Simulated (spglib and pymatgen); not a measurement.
Er4(Al8Pt3)3: a form to analyse

Space group P-1 (No. 2); a = 7.4694 Å, b = 7.4716 Å, c = 13.0572 Å, α = 79.07°, β = 84.54°, γ = 60.12°

| atom | site | symmetry | x | y | z |
|---|---|---|---|---|---|
| Er | 2i | 1 | 0.9989 | 0.2673 | 0.1922 |
| Er | 2i | 1 | 0.3318 | 0.0624 | 0.8078 |
| Al | 2i | 1 | 0.1309 | 0.8078 | 0.1844 |
| Al | 2i | 1 | 0.3337 | 0.9821 | 0.0552 |
| Al | 2i | 1 | 0.3361 | 0.3979 | 0.1832 |
| Al | 2i | 1 | 0.6654 | 0.1172 | 0.6713 |
| Al | 2i | 1 | 0.5419 | 0.6030 | 0.1836 |
| Al | 2i | 1 | 0.6601 | 0.2302 | 0.3302 |
| Al | 2i | 1 | 0.3333 | 0.1469 | 0.5590 |
| Al | 2i | 1 | 0.0006 | 0.1859 | 0.4410 |
| Al | 2i | 1 | 0.0005 | 0.3521 | 0.9446 |
| Al | 2i | 1 | 0.0065 | 0.5563 | 0.3286 |
| Al | 2i | 1 | 0.3325 | 0.5208 | 0.4386 |
| Al | 2i | 1 | 0.6675 | 0.3172 | 0.0464 |
| Pt | 2i | 1 | 0.6717 | 0.6717 | 0.0001 |
| Pt | 2i | 1 | 0.3249 | 0.4542 | 0.6377 |
| Pt | 2i | 1 | 0.0083 | 0.1120 | 0.6391 |
| Pt | 2i | 1 | 0.3334 | 0.2044 | 0.3609 |
| Pt | 1a | -1 | 0.0000 | 0.0000 | 0.0000 |

Problem. Compute the powder pattern for Cu Kα radiation (λ = 1.54184 Å).

Solution. Simulated powder pattern, Cu Kα, λ = 1.54184 Å (kinematic, ideal powder, no thermal factors, no anomalous dispersion; the 30 strongest lines at most, above 1 %, up to 2θ = 90°):

```csv
2θ (°),d (Å),I/Imax (%),hkl
20.79,4.273,43,(003)
23.89,3.725,44,(1 -1 0)
23.94,3.718,88,(121)+(210)
28.85,3.095,46,(1 -1 2)
28.91,3.088,46,(2 1 -2)
28.92,3.088,46,(123)
30.28,2.951,100,(1 2 -2)+(-1 1 3)
30.30,2.950,50,(213)
35.00,2.564,33,(005)
35.13,2.554,12,(1 2 -3)
35.15,2.553,12,(-1 1 4)
35.16,2.553,12,(214)
38.78,2.322,17,(1 -1 4)
38.84,2.319,18,(2 1 -4)
38.85,2.318,17,(125)
41.83,2.159,56,(031)
41.85,2.159,56,(300)
41.92,2.155,56,(331)
42.30,2.137,18,(006)
44.79,2.024,15,(1 -1 5)
44.84,2.021,15,(2 1 -5)
44.86,2.020,15,(126)
46.96,1.935,15,(-1 1 6)+(216)
47.18,1.926,14,(-3 0 3)+(034)
52.46,1.744,13,(2 -2 2)
52.58,1.741,26,(4 2 -2)+(244)
55.68,1.651,17,(-3 0 5)+(036)
61.05,1.518,10,(037)+(3 3 -5)
69.28,1.356,11,(1 5 -1)+(-1 4 4)
76.50,1.245,11,(362)+(249)
```

The structure is the DFT-relaxed one (GGA, GGA+U or r2SCAN) of Materials Project entry mp-31475. By spglib and pymatgen, symprec 0.01 Å.
